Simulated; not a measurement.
## CaSiSe3 (built on the sites of a database entry of CaSiO3): from the cell to its phonons

Wanted: vibrations and spectra of CaSiSe3 (built on the sites of a database entry of CaSiO3); the cell is already relaxed. After the zone centre comes a 2×2×2 q mesh on a 8×8×8 k mesh.

Calculated with an electronic-structure code; DFT PBEsol, scalar-relativistic, plane waves, PAW.

The structure was built from a prototype and need not be the compound's stable phase.

### Step 1. The starting structure

Symmetry: Pm-3m, No. 221, cubic system. Conventional cell: a = 4.849 Å, b = 4.849 Å, c = 4.849 Å, α = 90.00°, β = 90.00°, γ = 90.00°. Nearest to Ca lie 12 Se at 3.43 Å. Nearest to Si lie 6 Se at 2.42 Å. Se has 2 Si at 2.42 Å and 4 Ca at 3.43 Å nearest. Farther neighbours and most contacts between anions are not listed.

### Step 2. Linear response at the zone centre

The cell comes from relaxations at this level that are not shown. The zone centre comes first: it holds the modes that light can see, as far as symmetry allows. No field response is asked, since the mesh shows no gap.

Input file input.yaml:

```yaml
crystal:
  lattice:
    - [4.8490180453, 0.0, 0.0]
    - [0.0, 4.8490180453, 0.0]
    - [0.0, 0.0, 4.8490180453]
  atoms:
    - { symbol: Ca, position: [0.5, 0.5, 0.5] }
    - { symbol: Si, position: [0.0, 0.0, 0.0] }
    - { symbol: Se, position: [0.0, 0.5, 0.0] }
    - { symbol: Se, position: [0.0, 0.0, 0.5] }
    - { symbol: Se, position: [0.5, 0.0, 0.0] }
kpoints:
  mp_grid: { grid: [8, 8, 8] }
hamiltonian:
  xc: pbesol
scf:
  occupations: { method: methfessel_paxton, width: 0.2 }
output:
  eigenvalues: true
phonons:
  method: dfpt
```

Command:

```console
dft run input.yaml --threads 8 --pin off --max-ram 14336MiB --backend cpu --events-out ev --progress --plain --runs-dir out
```

Numbers of over 12 decimals in the logs are rounded to 6 here.

What it wrote:

```text
zone centre: on kpoints.mp_grid the ground state, and the responses unless they are solved on pairs of k-points, stand on 125 of the mesh's 512 k-points, reduced under 8 symmetry operations, with k and −k counted as one. Each operation leaves every solved displacement unchanged or reverses it
Engine: dft, x86_64-unknown-linux-gnu
Pseudopotentials: kind: paw
Pseudopotential: Ca, paw, valence charge 10, recommended cutoff 420 eV (normal), Ca.paw
Pseudopotential: Si, paw, valence charge 4, recommended cutoff 420 eV (normal), Si.paw
Pseudopotential: Se, paw, valence charge 16, recommended cutoff 420 eV (normal), Se.paw
Functional definition: PBEsol
  exchange = pbesol_x
  correlation = pbesol_c
Crystal: 5 atoms, lattice volume = 114.015 Å³
Basis set: ecut = 420 eV, 2205 PW (Γ), exchange–correlation on 72×72×72 points (8 copies of the dense FFT grid, shifted against one another)
Bands: 38, of which v1, the nominal top of the filled ones, is band 31 counted from 1 (30 counted from 0)
Symmetry: 48 space group operations
k-points: 125 of 512 (irreducible under 8 space group operations)
Non-local potential: Ca, projectors of the file, l = 0: 3, l = 1: 2, l = 2: 2
Non-local potential: Si, projectors of the file, l = 0: 2, l = 1: 2, l = 2: 2
Non-local potential: Se, projectors of the file, l = 0: 2, l = 1: 2, l = 2: 3, l = 3: 1
PAW form: soft (Blöchl's): semilocal exchange-correlation on the pseudo side does not see the compensation charge
PAW frozen core: Ca, regenerated for the run's functional, and the local potential with it (the file was generated under x = pbe(κ = 0.804, μ = 0.219515), c = pbe(β = 0.066725))
PAW frozen core: Si, regenerated for the run's functional, and the local potential with it (the file was generated under x = pbe(κ = 0.804, μ = 0.219515), c = pbe(β = 0.066725))
PAW frozen core: Se, regenerated for the run's functional, and the local potential with it (the file was generated under x = pbe(κ = 0.804, μ = 0.219515), c = pbe(β = 0.066725))
PAW one-centre angular grid: Ca, 110 points (default); XC on 64 Gauss nodes
PAW one-centre angular grid: Si, 110 points (default); XC on 64 Gauss nodes
PAW one-centre angular grid: Se, 590 points (default); XC on 64 Gauss nodes
Initial density: superposition of atomic densities (neutral atoms: chi_scale 0, normalization atom), corrected by the library's trained network
Initial wavefunctions: pseudopotential atomic-orbital guess
Functional: x = pbesol(κ = 0.804, μ = 0.123457), c = pbesol(β = 0.046)
SCF iter   1: F=—  HF=-18691.012172 eV  |F-HF|=—  |Δ(HF+E_count)|=         —  Δρ=3.94e-3  dr2=2.98e-2  ethr=1.77e-3  ⟨swp⟩=7.5  Hψ=21003  notcnv=0
preconditioner: auto → Kerker (q_TF=auto, 2.465 Å⁻¹)  [metal: Δε(μ)=0.016 eV  Ē_g=8.712 eV  σ=0.200 eV  W_gap=0.07  n_scr=26 (ndim 8)  ℏωp=17.0 eV  f_vac=0.000  D(μ)=2.57/eV (n_scr^D=18)]
SCF iter   2: F=—  HF=-18691.006193 eV  |F-HF|=—  |Δ(HF+E_count)|=   5.98e-3  S|Δr|=    0.00e0  Δρ=2.38e-3  dr2=1.38e-2  ethr=4.81e-5  ⟨swp⟩=2.4  Hψ=9022  notcnv=0
SCF iter   3: F=—  HF=-18691.003644 eV  |F-HF|=—  |Δ(HF+E_count)|=   2.55e-3  S|Δr|=    0.00e0  Δρ=8.29e-4  dr2=2.50e-3  ethr=2.22e-5  ⟨swp⟩=2.0  Hψ=5296  notcnv=0
SCF iter   4: F=—  HF=-18691.003112 eV  |F-HF|=—  |Δ(HF+E_count)|=   5.32e-4  S|Δr|=    0.00e0  Δρ=2.68e-4  dr2=1.93e-4  ethr=4.03e-6  ⟨swp⟩=2.0  Hψ=6009  notcnv=0
SCF iter   5: F=—  HF=-18691.003080 eV  |F-HF|=—  |Δ(HF+E_count)|=   3.25e-5  S|Δr|=    0.00e0  Δρ=9.31e-5  dr2=2.54e-5  ethr=3.11e-7  ⟨swp⟩=2.3  Hψ=8257  notcnv=0
SCF iter   6: F=—  HF=-18691.003074 eV  |F-HF|=—  |Δ(HF+E_count)|=   6.08e-6  S|Δr|=    0.00e0  Δρ=4.29e-5  dr2=2.47e-6  ethr=4.09e-8  ⟨swp⟩=2.0  Hψ=8422  notcnv=0
SCF iter   7: F=—  HF=-18691.003072 eV  |F-HF|=—  |Δ(HF+E_count)|=   1.20e-6  S|Δr|=    0.00e0  Δρ=8.54e-6  dr2=1.12e-7  ethr=3.98e-9  ⟨swp⟩=2.0  Hψ=8564  notcnv=0
SCF iter   8: F=—  HF=-18691.003072 eV  |F-HF|=—  |Δ(HF+E_count)|=   4.39e-9  S|Δr|=    0.00e0  Δρ=2.02e-6  dr2=5.74e-9  ethr=1.81e-10  ⟨swp⟩=2.2  Hψ=8083  notcnv=0
SCF iter   9: F=—  HF=-18691.003072 eV  |F-HF|=—  |Δ(HF+E_count)|=   1.07e-9  S|Δr|=    0.00e0  Δρ=3.59e-7  dr2=2.08e-10  ethr=9.25e-12  ⟨swp⟩=2.5  Hψ=9003  notcnv=0
SCF iter  10: F=—  HF=-18691.003072 eV  |F-HF|=—  |Δ(HF+E_count)|=  1.46e-11  S|Δr|=    0.00e0  Δρ=9.26e-8  dr2=1.34e-11  ethr=1.00e-12  ⟨swp⟩=1.9  Hψ=5221  notcnv=0
SCF iter  11: F=-18691.003072 eV  HF=-18691.003072 eV  |F-HF|=3.64e-12  |Δ(HF+E_count)|=  3.64e-12  S|Δr|=    0.00e0  Δρ=2.85e-8  dr2=1.23e-12  ethr=1.00e-12  ⟨swp⟩=9.8  Hψ=19835  notcnv=0
SCF 1 converged in 11 iterations: F = -18691.003072 eV  dr2 = 1.23e-12
  greatest PAW one-centre occupation: 1.000 electrons in one spin orbital (limit 2), on the Se atom at site 3 (counted from 0), in its partial waves of l = 2
DFPT response loops at Γ: preconditioner auto → Kerker (q_TF=auto, 2.465 Å⁻¹) (partly filled bands, converged f_vac=0.000); β = 1.00, the filter's whole step (`scf.mixing.beta` (0.50) is not read by the response loops under this deck's `scf.mixing.preconditioner`; to damp them name `kerker` or `kerker_dos`, under which they read `scf.mixing.beta`, and type it under 1.00, their step now; both keys bind the ground state too); Broyden in place of MSR1
SCF converged after 11 iterations
Stability not checked: this state was not tested for a lower state beside it, because cold or Methfessel-Paxton smearing, or corrected tetrahedra, fill the levels in a way that the test cannot read (fill_not_monotonic; see scf.lower_state_search)
Free energy (F): -18691.003072 eV
Harris-Foulkes:  -18691.003072 eV  (|F-HF|=3.64e-12)
Internal energy: -18690.999543 eV  (E = F + TS)
E sigma→0 (E₀):  -18691.002190 eV
Entropy (-TS):   -0.003530 eV (-0.706 meV/atom)
Fermi energy:    8.565692 eV
--- Per-component energies (eV) ---
  E_band       = -1244.865431
  E_kinetic    = 676.125640
  E_local      = -8109.968812  (includes V_loc(G=0)·N_el)
  E_nonlocal   = -1689.052667
  E_hartree    = 3902.492636
  E_xc         = -502.634348
  E_vxc        = -514.194431  (∫ρ·V_xc dr)
  E_paw        = -6938.188540  (= ΣΔE_a)
  E_vpaw       = 587.241412  (= ΣTr[D̂ρ^β])
  E_aug_tail   = -0.001829  (compensation charges beyond the density's cutoff)
  E_ewald      = -6032.947329
  E_core_change = 3.175706  (= ΣΔE_core)
  E_smearing   = -0.003530  (= −TS)
  E_closure    = 0.000000  (closes the sum)
  Σ components = -18691.003072   (vs F -18691.003072, Δ=0.00e0)
--- Band table (eV; the first three rows and the last of 125) ---
  k-point 0: bands = [... 27 lower, 7.4456, 7.4456, 7.7353, 7.7353, 7.7353, 10.8391, 10.8762, 10.8762, ... 3 higher]
  k-point 1: bands = [... 27 lower, 7.2634, 7.2634, 7.4888, 7.6489, 7.6489, 10.9807, 11.1837, 11.1978, ... 3 higher]
  k-point 2: bands = [... 27 lower, 6.8029, 6.8710, 7.3583, 7.5497, 7.5497, 11.2678, 11.3522, 11.8469, ... 3 higher]
  k-point 124: bands = [... 27 lower, 7.0651, 9.1676, 9.1676, 9.1676, 10.2858, 10.3481, 10.3481, 10.3481, ... 3 higher]
--- Phonons (Γ-DFPT): 4 representative perturbations + reference, on 125 of 512 k-points (Σ response iterations 12) ---
  k mesh reduced under 8 symmetry operations, with k and −k counted as one. Each operation leaves every solved displacement unchanged or reverses it
  ASR residual: 8.581e-6 → 0.000e0 eV/Å²; symmetrization residual: 3.896e-6 eV/Å²
  ASR residual per site (eV/Å²): 6.47e-6 8.58e-6 5.71e-6 5.71e-6 5.71e-6
  Γ frequencies (cm⁻¹): -102.53 -102.53 -102.53 -42.18 -42.18 -42.18 -38.98 -38.98 -38.98 0.00 0.00 0.00 226.49 226.49 226.49
  non-analytic LO–TO correction: not included (Born effective charges unavailable; polar crystals: no LO–TO splitting at Γ)
```

Run time: 20 s. Hardware: 8 threads of Intel Xeon 6975P-C (Granite Rapids), shared host; peak memory 2 GiB.

This step gave:

* volume per atom: 22.80 Å³
* gap on the k-mesh: 0 eV
* sum-rule residual before enforcement: 8.58e-6 eV/Å²
* point group: m-3m
* highest optical mode at the zone centre (no LO-TO term): 226.5 cm⁻¹
* lowest optical zone-centre mode: -102.5 cm⁻¹

Patterns of degenerate modes are one choice out of their space. The modes at Γ (shares of kinetic energy by element, %) (negative means imaginary):

| mode | frequency (cm⁻¹) | symmetry | Ca % | Si % | Se % |
| --- | --- | --- | --- | --- | --- |
| 1 | -102.5 | T1u | 19 | 36 | 45 |
| 2 | -102.5 | T1u | 19 | 36 | 45 |
| 3 | -102.5 | T1u | 19 | 36 | 45 |
| 4 | -42.2 | T2u | 0 | 0 | 100 |
| 5 | -42.2 | T2u | 0 | 0 | 100 |
| 6 | -42.2 | T2u | 0 | 0 | 100 |
| 7 | -39.0 | T1u | 68 | 21 | 11 |
| 8 | -39.0 | T1u | 68 | 21 | 11 |
| 9 | -39.0 | T1u | 68 | 21 | 11 |
| 10 | 0.0 | acoustic | 13 | 9 | 78 |
| 11 | 0.0 | acoustic | 13 | 9 | 78 |
| 12 | 0.0 | acoustic | 13 | 9 | 78 |
| 13 | 226.5 | T1u | 0 | 34 | 66 |
| 14 | 226.5 | T1u | 0 | 34 | 66 |
| 15 | 226.5 | T1u | 0 | 34 | 66 |

Displacements in mode 3 (-102.5 cm⁻¹), the largest set to 1:
```
Ca1 -0.15 -0.12  0.61
Si2 -0.25 -0.19  1.00
Se3  0.11 -0.04 -0.45
Se4  0.11  0.08  0.22
Se5 -0.06  0.08 -0.45
```

Displacements in mode 7 (-39.0 cm⁻¹), the largest set to 1:
```
Ca1 -0.28 -0.13  1.00
Si2  0.19  0.09 -0.67
Se3  0.00  0.04  0.01
Se4  0.00  0.00 -0.29
Se5  0.08  0.00  0.01
```

Before it was imposed, the acoustic sum rule was missed by 8.6e-6 eV/Å². Small misses are needed for a sound result but don't prove that mesh and cutoff are converged. The lowest optical mode is imaginary, 102.5i cm⁻¹, so the energy falls along it.

### Step 3. The dispersion

Stability and thermal properties need the whole zone. Linear response on a 2×2×2 q mesh gives force constants as far as a supercell of that size would.

input.yaml: that of step 2 with these lines changed.

```diff
@@ -21 +21,8 @@
   method: dfpt
+  qmesh: [2, 2, 2]
+  temperatures: { t_max: 1000, t_step: 50 }
+  qpath:
+    path:
+      - [[0.0, 0.0, 0.0], [0.0, 0.5, 0.0], [0.5, 0.5, 0.0], [0.0, 0.0, 0.0], [0.5, 0.5, 0.5], [0.0, 0.5, 0.0]]
+      - [[0.5, 0.5, 0.5], [0.5, 0.5, 0.0]]
+    npoints: 10
```

What it wrote:

```text
[...]
Crystal: 5 atoms, lattice volume = 114.015 Å³
Basis set: ecut = 420 eV, 2205 PW (Γ), exchange–correlation on 72×72×72 points (8 copies of the dense FFT grid, shifted against one another)
Bands: 38, of which v1, the nominal top of the filled ones, is band 31 counted from 1 (30 counted from 0)
Symmetry: 48 space group operations
k-points: 35 of 512
[...]
SCF iter   1: F=—  HF=-18691.012123 eV  |F-HF|=—  |Δ(HF+E_count)|=         —  Δρ=3.93e-3  dr2=2.96e-2  ethr=1.77e-3  ⟨swp⟩=7.5  Hψ=5855  notcnv=0
[...]
SCF iter  11: F=-18691.003072 eV  HF=-18691.003072 eV  |F-HF|=0.00e0  |Δ(HF+E_count)|=  3.64e-12  S|Δr|=    0.00e0  Δρ=2.95e-8  dr2=1.33e-12  ethr=1.00e-12  ⟨swp⟩=9.6  Hψ=5710  notcnv=0
SCF 1 converged in 11 iterations: F = -18691.003072 eV  dr2 = 1.33e-12
[...]
iter 1 solved again at ethr=2.56e-7 eV; its pass at ethr=3.10e-3 eV (dr2=1.59e-4 eV) is discarded
SCF iter   1: F=—  HF=-18691.003073 eV  |F-HF|=—  |Δ(HF+E_count)|=         —  Δρ=5.77e-7  dr2=3.01e-10  ethr=2.56e-7  ⟨swp⟩=3.0  Hψ=8886  notcnv=0
eigensolver tolerance schedule: the retry pair's looser diagonalisation over-reported the residual by 528915.83 of it (diagonalisation noise at an unbounded share of the residual, at the tolerance the schedule requests for it); recorded, not acted on — ethr = c·dr2/N_el stays at c = 1.0e-1
[...]
SCF iter   2: F=—  HF=-18691.003072 eV  |F-HF|=—  |Δ(HF+E_count)|=   5.42e-7  S|Δr|=    0.00e0  Δρ=3.04e-7  dr2=1.00e-10  ethr=1.00e-12  ⟨swp⟩=3.9  Hψ=3656  notcnv=0
[...]
SCF iter   5: F=-18691.003072 eV  HF=-18691.003072 eV  |F-HF|=3.64e-12  |Δ(HF+E_count)|=  3.64e-12  S|Δr|=    0.00e0  Δρ=3.80e-8  dr2=1.23e-12  ethr=1.00e-12  ⟨swp⟩=3.5  Hψ=3205  notcnv=0
SCF 2 converged in 5 iterations: F = -18691.003072 eV  dr2 = 1.23e-12
phonons: the bands overlap, so this run is a metal and interpolates without the dipole-dipole term. If the crystal is really an insulator or semiconductor, its LO-TO splitting is missing
NSCF: frozen V_eff on 35 k-points
[...]
DFPT response loops at q = (0, 0, 0) (fractional): preconditioner auto → Kerker (q_TF=auto, 2.465 Å⁻¹) (partly filled bands, converged f_vac=0.000); β = 1.00, the filter's whole step (`scf.mixing.beta` (0.50) is not read by the response loops under this deck's `scf.mixing.preconditioner`; to damp them name `kerker` or `kerker_dos`, under which they read `scf.mixing.beta`, and type it under 1.00, their step now; both keys bind the ground state too); Broyden in place of MSR1
[...]
SCF converged after 11 iterations
[...]
Free energy (F): -18691.003072 eV
[...]
Internal energy: -18690.999543 eV  (E = F + TS)
E sigma→0 (E₀):  -18691.002190 eV
Entropy (-TS):   -0.003530 eV (-0.706 meV/atom)
Fermi energy:    8.565692 eV
[...]
--- Band table (eV; the first three rows and the last of 35) ---
  k-point 0: bands = [... 27 lower, 7.4456, 7.4456, 7.7353, 7.7353, 7.7353, 10.8391, 10.8762, 10.8762, ... 3 higher]
  k-point 1: bands = [... 27 lower, 7.2634, 7.2634, 7.4888, 7.6489, 7.6489, 10.9807, 11.1837, 11.1978, ... 3 higher]
  k-point 2: bands = [... 27 lower, 6.8029, 6.8710, 7.3583, 7.5497, 7.5497, 11.2678, 11.3522, 11.8469, ... 3 higher]
  k-point 34: bands = [... 27 lower, 7.0651, 9.1676, 9.1676, 9.1676, 10.2858, 10.3481, 10.3481, 10.3481, ... 3 higher]
--- Phonons (Γ-DFPT): 4 representative perturbations + reference (Σ response iterations 12) ---
  ASR residual: 9.367e-6 → 0.000e0 eV/Å²; symmetrization residual: 3.966e-6 eV/Å²
  ASR residual per site (eV/Å²): 1.25e-6 9.37e-6 5.81e-6 5.81e-6 5.81e-6
[...]
--- Phonons (arbitrary-q DFPT): 4 irreducible q on the 2×2×2 mesh ---
  q = [0.0000, 0.0000, 0.0000] (star 1, of the zone-centre solve; hermiticity 9.45e-7, symmetrization 6.00e-12): -102.53 -102.53 -102.53 -42.18 -42.18 -42.18 -38.98 -38.98 -38.98 -0.00 -0.00 0.00 226.49 226.49 226.49
  q = [0.0000, 0.0000, -0.5000] (star 3, 9 solved perturbations in 975 linear systems a pass and spin channel, the states on 125 of 512 k-point pairs; hermiticity 6.27e-7, symmetrization 7.75e-12): -98.69 -84.73 -72.50 -72.50 -68.13 -68.13 -20.72 -20.72 46.86 46.86 48.35 190.71 222.60 222.60 282.66
[...]
sum rule: each row above includes the acoustic sum rule's correction from the zone centre's row sums; it moved no ω² by more than (0.30 cm⁻¹)²
  mesh force constants: q→R imaginary residual 3.71e-18; ASR residual 9.367e-6 → 0.000e0 eV/Å²; symmetrization residual 1.243e-14 eV/Å²
  interpolated dispersion: 62 rows × 15 modes
  density of states and harmonic sums: on the 14×14×14 q-mesh, interpolated from the force constants of a 2×2×2 supercell (no non-analytic term)
  largest difference from the sums on the solved wave vectors: F 1.91e-1 eV, S 2.65e-4 and C_V 7.42e-5 eV/K
  zero-point energy: 0.079977 eV/cell   skipped modes (ω ≤ 0): 812, of them read as no rigid motion or as one in doubt: 809 (6.639e0 modes/cell left out, lowest -103.27 cm⁻¹)   left out of the sums: 4.43e-1 of the cell's modes: C_V's classical limit lies that fraction below 3 k_B per atom; for a crystal, a wire or a layer, F and S can be off by more, and a phonons.interpolated_qmesh denser along its periods is the remedy for the sampling
```

Elapsed: 85 s, on 8 threads; peak memory 1.8 GiB.

This step gave:

```yaml
sum_rule_residual_before_enforcement: 9.37e-6 eV/Å²
lowest_frequency_on_the_path: -103.3 cm⁻¹
highest_frequency_on_the_path_or_at_a_solved_wavevector: 324.8 cm⁻¹
lowest_mode_on_the_q_mesh_acoustic_modes_at_gamma_apart: -103.3 cm⁻¹
```

Frequencies (cm⁻¹) solved at each irreducible wavevector; negative means imaginary. Frequencies by wavevector, by row:

```csv
q in reciprocal lattice units,star,mode 1,mode 2,mode 3,mode 4,mode 13,mode 14,mode 15
0 0 0,1,-102.5,-102.5,-102.5,-42.2,226.5,226.5,226.5
0 0 -0.5,3,-98.7,-84.7,-72.5,-72.5,222.6,222.6,282.7
0 -0.5 -0.5,3,-103.3,-103.3,-93.6,-59.8,214.6,306.4,306.4
-0.5 -0.5 -0.5,1,-100.5,-100.5,-100.5,-69.1,324.8,324.8,324.8
```

Interpolated from a 2×2×2 q mesh. The phonon branches at the labelled points (cm⁻¹):

| point | branch 1 | branch 2 | branch 3 | branch 4 | branch 12 | branch 13 | branch 14 | branch 15 |
| --- | --- | --- | --- | --- | --- | --- | --- | --- |
| Γ | -102 | -102 | -102 | -42 | 0 | 226 | 226 | 226 |
| halfway | -92 | -92 | -82 | -76 | 144 | 224 | 224 | 246 |
| X | -99 | -85 | -72 | -72 | 191 | 223 | 223 | 283 |
| halfway | -100 | -96 | -85 | -67 | 189 | 219 | 254 | 295 |
| M | -103 | -103 | -94 | -60 | 195 | 214 | 306 | 306 |
| halfway | -94 | -83 | -82 | -78 | 156 | 222 | 249 | 251 |
| Γ | -102 | -102 | -102 | -42 | 0 | 226 | 226 | 226 |
| halfway | -91 | -91 | -88 | -64 | 169 | 252 | 252 | 256 |
| R | -100 | -100 | -100 | -69 | 210 | 325 | 325 | 325 |
| halfway | -99 | -97 | -88 | -70 | 191 | 255 | 258 | 305 |
| X | -99 | -85 | -72 | -72 | 191 | 223 | 223 | 283 |
| jump to R | -100 | -100 | -100 | -69 | 210 | 325 | 325 | 325 |
| halfway | -100 | -100 | -97 | -66 | 201 | 260 | 316 | 316 |
| M | -103 | -103 | -94 | -60 | 195 | 214 | 306 | 306 |

[end of part 1 of 2]

[Logs are printed without paths, hosts, clocks, repeated set-up lines and the standing remarks that a program may print on its own settings, such as how far it seeks lower states.]

[Hosts, paths, dates, database ids (printed as entryN), source tags and the programs' standing remarks are cut or masked in the printed files.]
